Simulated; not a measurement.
# Lattice dynamics of (ScN)1(HfN)3 [001] superlattice, started as rocksalt type

Aim: the vibrations of (ScN)1(HfN)3 [001] superlattice, started as rocksalt type, their spectra, and whether the structure is stable.

Program: an electronic-structure code. Level of theory: DFT PBE, scalar-relativistic, plane waves, PAW. Results are calculated unless marked as measured.

Report form: the programs' logs are mostly left out.

The structure was built from a prototype and need not be the compound's stable phase.

**1. The structure**

It takes space group P4/mmm (No. 123, tetragonal). Conventional cell: a = 3.193 Å, b = 3.193 Å, c = 9.030 Å, α = 90.00°, β = 90.00°, γ = 90.00°. Hf has 6 N at 2.26 Å nearest. Nearest to Hf lie 6 N at 2.26 Å. N has 2 Hf at 2.26 Å and 4 Sc at 2.26 Å nearest. Nearest to N lie 5 Hf at 2.26 Å and 1 Sc at 2.26 Å. Nearest to N lie 6 Hf at 2.26 Å. Nearest to Sc lie 6 N at 2.26 Å. Farther neighbours and most contacts between anions are not listed.

Structure file:

```cif
data_structure
_symmetry_space_group_name_H-M 'P 1'
_symmetry_Int_Tables_number 1
_cell_length_a 3.1926
_cell_length_b 3.1926
_cell_length_c 9.0300
_cell_angle_alpha 90.000
_cell_angle_beta 90.000
_cell_angle_gamma 90.000
_cell_volume 92.04
loop_
_atom_site_label
_atom_site_type_symbol
_atom_site_fract_x
_atom_site_fract_y
_atom_site_fract_z
_atom_site_occupancy
Hf1 Hf 0.50000 0.50000 0.25000 1
Hf2 Hf 0.00000 0.00000 0.50000 1
Hf3 Hf 0.50000 0.50000 0.75000 1
N4 N 0.50000 0.50000 0.00000 1
N5 N 0.00000 0.00000 0.25000 1
N6 N 0.50000 0.50000 0.50000 1
N7 N 0.00000 0.00000 0.75000 1
Sc8 Sc 0.00000 0.00000 0.00000 1
```

**2. Bringing the structure to rest**

Harmonic phonons are second derivatives at a point where the forces vanish, and they are wanted at zero stress, so atoms and cell are relaxed first.

The input, input.yaml:

```yaml
crystal:
  lattice:
    - [2.2575, 2.2575, 0.0]
    - [-2.2575, 2.2575, 0.0]
    - [0.0, 0.0, 9.03]
  atoms:
    - { symbol: Hf, position: [0.5, 0.5, 0.25] }
    - { symbol: Hf, position: [0.0, 0.0, 0.5] }
    - { symbol: Hf, position: [0.5, 0.5, 0.75] }
    - { symbol: "N", position: [0.5, 0.5, 0.0] }
    - { symbol: "N", position: [0.0, 0.0, 0.25] }
    - { symbol: "N", position: [0.5, 0.5, 0.5] }
    - { symbol: "N", position: [0.0, 0.0, 0.75] }
    - { symbol: Sc, position: [0.0, 0.0, 0.0] }
kpoints:
  mp_grid: { grid: [12, 12, 4] }
hamiltonian:
  xc: pbe
scf:
  occupations: { method: gaussian, width: 0.1 }
output:
  forces: true
  stress: true
  eigenvalues: true
relax:
  adjacent_minimum: "off"
  f_tol: 0.005
  max_steps: 80
  cell: { stress_tol: 0.05 }
```

The run is started by

```sh
dft run input.yaml --threads 8 --pin off --max-ram 14336MiB --backend cpu --events-out ev --progress --plain --runs-dir out
```

Run time: 40 s. Hardware: 8 threads of Intel Xeon Platinum 8488C (Sapphire Rapids), shared host; peak memory 0.95 GiB.

This run has no spin polarisation although its electron count is odd.

The steps of the relaxation:

| step | energy less that of the first step (eV) | largest force component (eV/Å) | pressure (GPa) | volume (Å³) |
| --- | --- | --- | --- | --- |
| 1 | 0.0000 | 0.4758 | 3.52 | 92.04 |
| 2 | -0.0245 | 0.1076 | -1.68 | 93.87 |
| 3 | -0.0300 | 0.0572 | -0.32 | 93.37 |
| 4 | -0.0309 | 0.0105 | 0.05 | 93.24 |
| 5 | -0.0308 | 0.0029 | 0.00 | 93.26 |
| 6* | -0.0346 | 0.0028 | 0.05 | 93.26 |
| 7 | -0.0346 | 0.0001 | 0.00 | 93.28 |
| 8* | -0.0346 | 0.0001 | 0.00 | 93.28 |

Relaxation steps marked * repeat the geometry before them on a plane-wave basis chosen anew for their cell, so energy and pressure can jump there.

The run keeps the 16 symmetry operations that it works with, so distortions that break them were not tested.

| conventional cell, symmetrised | before | after | change |
| --- | --- | --- | --- |
| a (Å) | 3.193 | 3.211 | +0.6 % |
| b (Å) | 3.193 | 3.211 | +0.6 % |
| c (Å) | 9.030 | 9.048 | +0.2 % |
| volume (Å³/atom) | 11.50 | 11.66 | +1.3 % |

The atoms that moved most (Å, as changes of fractional coordinates times the final cell):

| atom | dx | dy | dz | length |
| --- | --- | --- | --- | --- |
| Hf1 | 0.000 | 0.000 | -0.040 | 0.040 |
| Hf3 | 0.000 | 0.000 | 0.040 | 0.040 |
| N5 | 0.000 | 0.000 | -0.012 | 0.012 |
| N7 | 0.000 | 0.000 | 0.012 | 0.012 |

The relaxed structure:

```xyz
8
Lattice="2.2704 2.2704 0.0000 -2.2704 2.2704 0.0000 0.0000 0.0000 9.0478" Properties=species:S:1:pos:R:3 pbc="T T T"
Hf    0.0000    2.2704    2.2223
Hf    0.0000    0.0000    4.5239
Hf    0.0000    2.2704    6.8255
N     0.0000    2.2704    0.0000
N     0.0000    0.0000    2.2501
N     0.0000    2.2704    4.5239
N     0.0000    0.0000    6.7978
Sc    0.0000    0.0000    0.0000
```

This step gave:

| Property | Result |
| --- | --- |
| pressure | 6.06e-4 GPa |
| volume per atom | 11.66 Å³ |
| gap on the k-mesh | 0 eV |

In this step the volume went from 11.50 to 11.66 Å³/atom.

**3. Tight relaxation**

Phonons need a cell at rest on their own settings, so the relaxation is repeated with tight tolerances on forces and stress, using the mesh and the filling of the phonon run that follows.

The input, input.yaml:

```yaml
crystal:
  lattice:
    - [2.2703831128, 2.2703831128, 0.0]
    - [-2.2703831128, 2.2703831128, 0.0]
    - [0.0, 0.0, 9.0478083784]
  atoms:
    - { symbol: Hf, position: [0.5, 0.5, 0.2456173269] }
    - { symbol: Hf, position: [0.0, 0.0, 0.5] }
    - { symbol: Hf, position: [0.5, 0.5, 0.7543826731] }
    - { symbol: "N", position: [0.5, 0.5, 0.0] }
    - { symbol: "N", position: [0.0, 0.0, 0.2486845571] }
    - { symbol: "N", position: [0.5, 0.5, 0.5] }
    - { symbol: "N", position: [0.0, 0.0, 0.7513154429] }
    - { symbol: Sc, position: [0.0, 0.0, 0.0] }
kpoints:
  mp_grid: { grid: [12, 12, 4] }
hamiltonian:
  xc: pbe
scf:
  occupations: { method: methfessel_paxton, width: 0.2 }
output:
  forces: true
  stress: true
  eigenvalues: true
relax:
  adjacent_minimum: "off"
  f_tol: 0.001
  max_steps: 60
  cell: { stress_tol: 0.01 }
```

The job ended after 15 s (8 threads; peak memory 0.95 GiB).

Little changed from the start: no atom moved by 0.005 Å and no cell edge by 0.1 %.

Numbers from this step:

- pressure: 0.004839 GPa

The largest force component left is 0.89 meV/Å and the pressure is 0.005 GPa, within the tolerances set. The cell now holds 11.66 Å³/atom.

**4. Linear response at the zone centre**

The zone centre is the only wavevector solved here; it holds the modes that light can see, as far as symmetry allows. No field response is asked, since the mesh shows no gap.

The input, input.yaml:

```yaml
crystal:
  lattice:
    - [2.2705287423, 2.2705287423, 0.0]
    - [-2.2705287423, 2.2705287423, 0.0]
    - [0.0, 0.0, 9.0462349434]
  atoms:
    - { symbol: Hf, position: [0.5, 0.5, 0.245644371] }
    - { symbol: Hf, position: [0.0, 0.0, 0.5] }
    - { symbol: Hf, position: [0.5, 0.5, 0.754355629] }
    - { symbol: "N", position: [0.5, 0.5, 0.0] }
    - { symbol: "N", position: [0.0, 0.0, 0.2487007875] }
    - { symbol: "N", position: [0.5, 0.5, 0.5] }
    - { symbol: "N", position: [0.0, 0.0, 0.7512992125] }
    - { symbol: Sc, position: [0.0, 0.0, 0.0] }
kpoints:
  mp_grid: { grid: [12, 12, 4] }
hamiltonian:
  xc: pbe
scf:
  occupations: { method: methfessel_paxton, width: 0.2 }
output:
  eigenvalues: true
phonons:
  method: dfpt
```

The job ended after 3.2 min (8 threads; peak memory 2.9 GiB).

Numbers from this step:

| Item | Value |
| --- | --- |
| sum-rule residual before enforcement | 1.98e-4 eV/Å² |
| point group | 4/mmm |
| highest optical mode at the zone centre (no LO-TO term) | 516.6 cm⁻¹ |
| lowest optical zone-centre mode | 106.4 cm⁻¹ |

Patterns of degenerate modes are one choice out of their space. The modes at Γ (shares of kinetic energy by element, %):

| mode | frequency (cm⁻¹) | symmetry | Hf % | N % | Sc % |
| --- | --- | --- | --- | --- | --- |
| 1 | 0.0 | acoustic | 84 | 9 | 7 |
| 2 | 0.0 | acoustic | 84 | 9 | 7 |
| 3 | 0.0 | acoustic | 84 | 9 | 7 |
| 4 | 106.4 | Eg | 96 | 4 | 0 |
| 5 | 106.4 | Eg | 96 | 4 | 0 |
| 6 | 122.5 | Eu | 89 | 5 | 6 |
| 7 | 122.5 | Eu | 89 | 5 | 6 |
| 8 | 133.4 | A1g | 100 | 0 | 0 |
| 9 | 140.1 | A2u | 95 | 1 | 5 |
| 10 | 210.8 | Eu | 18 | 8 | 74 |
| 11 | 210.8 | Eu | 18 | 8 | 74 |
| 12 | 271.3 | A2u | 16 | 5 | 79 |
| 13 | 446.2 | Eu | 1 | 89 | 10 |
| 14 | 446.2 | Eu | 1 | 89 | 10 |
| 15 | 452.6 | A2u | 1 | 99 | 0 |
| 16 | 467.9 | Eg | 4 | 96 | 0 |
| 17 | 467.9 | Eg | 4 | 96 | 0 |
| 18 | 480.6 | A1g | 0 | 100 | 0 |
| 19 | 481.5 | A2u | 4 | 86 | 9 |
| 20 | 483.4 | Eu | 6 | 91 | 2 |
| 21 | 483.4 | Eu | 6 | 91 | 2 |
| 22 | 484.6 | Eu | 2 | 98 | 0 |
| 23 | 484.6 | Eu | 2 | 98 | 0 |
| 24 | 516.6 | A2u | 0 | 100 | 0 |

Displacements in mode 4 (106.4 cm⁻¹), the largest set to 1:
```
Hf1  1.00 -0.06  0.00
Hf2  0.00  0.00  0.00
Hf3 -1.00  0.06  0.00
N4   0.00  0.00  0.00
N5   0.77 -0.05  0.00
N6   0.00  0.00  0.00
N7  -0.77  0.05  0.00
Sc8  0.00  0.00  0.00
```

Displacements in mode 8 (133.4 cm⁻¹), the largest set to 1:
```
Hf1  0.00  0.00  1.00
Hf2  0.00  0.00  0.00
Hf3  0.00  0.00 -1.00
N4   0.00  0.00  0.00
N5   0.00  0.00 -0.02
N6   0.00  0.00  0.00
N7   0.00  0.00  0.02
Sc8  0.00  0.00  0.00
```

Before it was imposed, the acoustic sum rule was missed by 2.0e-4 eV/Å². Small misses are needed for a sound result but don't prove that mesh and cutoff are converged. The lowest optical mode is real, 106 cm⁻¹.

**5. Isotope substitution, element Hf, natural mass 178.486 amu**

An isotope changes the mass and not the force constants, so no new electronic calculation is needed; the shifts show which modes move this element.

The same force constants with the mass of Hf changed from 178.486 to 173.940 u (phonopy, no LO-TO term). Both lists are sorted by frequency; levels can cross, so a row need not hold one and the same mode. Modes under 3 cm⁻¹ are left out. Isotope shifts, by row:

| q | rank | natural mass (cm⁻¹) | changed mass (cm⁻¹) |
| --- | --- | --- | --- |
| 0 0 0 | 4 | 106.4 | 107.7 |
| 0 0 0 | 5 | 106.4 | 107.7 |
| 0 0 0 | 6 | 122.5 | 124 |
| 0 0 0 | 7 | 122.5 | 124 |
| 0 0 0 | 8 | 133.4 | 135.1 |
| 0 0 0 | 9 | 140.1 | 141.8 |
| 0 0 0 | 10 | 210.8 | 211.3 |
| 0 0 0 | 11 | 210.8 | 211.3 |
| 0 0 0 | 12 | 271.3 | 271.8 |
| 0 0 0 | 13 | 446.2 | 446.2 |
| 0 0 0 | 14 | 446.2 | 446.2 |
| 0 0 0 | 15 | 452.6 | 452.6 |
| 0 0 0 | 16 | 467.9 | 468.2 |
| 0 0 0 | 17 | 467.9 | 468.2 |
| 0 0 0 | 18 | 480.6 | 480.6 |
| 0 0 0 | 19 | 481.5 | 481.7 |
| 0 0 0 | 20 | 483.4 | 483.8 |
| 0 0 0 | 21 | 483.4 | 483.8 |
| 0 0 0 | 22 | 484.6 | 484.8 |
| 0 0 0 | 23 | 484.6 | 484.8 |
| 0 0 0 | 24 | 516.6 | 516.6 |

A mode of this element alone would shift by +1.30 %. The highest zone-centre frequency without the field goes from 516.6 to 516.6 cm⁻¹ (+0.0 %). The product of the frequency ratios over all optical modes at Γ is 1.087; the product rule, (m/m′)^(3k/2) (M′/M)^(3/2) with k = 3 such atoms and M the mass of the cell, gives 1.087.

**6. Another isotope, element N, natural mass 14.007 amu**

The same for N, from 14.01 to 15.00 u.

The same force constants with the mass of N changed from 14.007 to 15.000 u (phonopy, no LO-TO term). Both lists are sorted by frequency; levels can cross, so a row need not hold one and the same mode. Modes under 3 cm⁻¹ are left out. Isotope shifts, by row:

| q | rank | natural mass (cm⁻¹) | changed mass (cm⁻¹) |
| --- | --- | --- | --- |
| 0 0 0 | 4 | 106.4 | 106.2 |
| 0 0 0 | 5 | 106.4 | 106.2 |
| 0 0 0 | 6 | 122.5 | 122.3 |
| 0 0 0 | 7 | 122.5 | 122.3 |
| 0 0 0 | 8 | 133.4 | 133.4 |
| 0 0 0 | 9 | 140.1 | 140 |
| 0 0 0 | 10 | 210.8 | 210.2 |
| 0 0 0 | 11 | 210.8 | 210.2 |
| 0 0 0 | 12 | 271.3 | 270.8 |
| 0 0 0 | 13 | 446.2 | 432.8 |
| 0 0 0 | 14 | 446.2 | 432.8 |
| 0 0 0 | 15 | 452.6 | 437.5 |
| 0 0 0 | 16 | 467.9 | 452.9 |
| 0 0 0 | 17 | 467.9 | 452.9 |
| 0 0 0 | 18 | 480.6 | 464.5 |
| 0 0 0 | 19 | 481.5 | 467.5 |
| 0 0 0 | 20 | 483.4 | 468.5 |
| 0 0 0 | 21 | 483.4 | 468.5 |
| 0 0 0 | 22 | 484.6 | 468.8 |
| 0 0 0 | 23 | 484.6 | 468.8 |
| 0 0 0 | 24 | 516.6 | 499.2 |

A mode of this element alone would shift by -3.37 %. The highest zone-centre frequency without the field goes from 516.6 to 499.2 cm⁻¹ (-3.4 %). The product of the frequency ratios over all optical modes at Γ is 0.669; the product rule, (m/m′)^(3k/2) (M′/M)^(3/2) with k = 4 such atoms and M the mass of the cell, gives 0.669.

**7. Outcome**

```yaml
space_group_after_relaxation_within_0p01_a: P4/mmm
volume_per_atom: 11.7 Å³
electronic_character: no gap on this mesh
highest_optical_mode_at_the_zone_centre_no_lo_to_term: 517 cm⁻¹
lowest_optical_zone_centre_mode: 106 cm⁻¹
imaginary_modes_at_gamma_the_only_wavevector_solved: none
```

In words: The structure is stable against zone-centre distortions, since no mode there is imaginary; other wavevectors were not solved, so zone-boundary instabilities are untested. The optical modes at Γ span 106 to 517 cm⁻¹. No dispersion was computed. The highest mode in this list at Γ, 516.6 cm⁻¹, is mostly motion of N (100 % of the kinetic energy). With no gap, or one that is small against the smearing, the frequencies hang on the k mesh and the smearing, most of all near Kohn anomalies. The phonon runs are without spin polarisation, although the cell has an odd electron count. Spin-orbit coupling is left out, which can matter for the heavy elements here. The starting cell was built on a prototype and not taken from a measurement, so the phase need not exist. These are harmonic frequencies at zero temperature: anharmonic shifts, linewidths and thermal expansion are left out.

[Logs are printed without paths, hosts, clocks, repeated set-up lines and the standing remarks that a program may print on its own settings, such as how far it seeks lower states.]

[Hosts, paths, dates, database ids (printed as entryN), source tags and the programs' standing remarks are cut or masked in the printed files.]
